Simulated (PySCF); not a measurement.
Gas-phase reaction: TeF4 + 2 ClF ⇌ TeF6 + Cl2

Method: PySCF energies (xtb for GFN2) plus ideal-gas RRHO corrections (1 bar). † marks an energy on the PBE0/def2-TZVP geometry and frequencies; other levels use their own. All species are closed-shell singlets. Te: scalar-relativistic def2 core potential, no spin-orbit coupling. Warning, point group unlike the PBE0 one: TeF4 (GFN2-xTB).

```tsv
level	ΔH°(298 K), kJ
BLYP/def2-TZVP†	-227
GFN2-xTB	[?]
M06-2X/def2-TZVP†	-343
PBE/def2-TZVP†	[?]
PBE0/def2-SVP†	-262
```

Question: What belongs in the gaps?

Answer: 
- GFN2-xTB, ΔH°(298 K), kJ: -245
- PBE/def2-TZVP†, ΔH°(298 K), kJ: -272
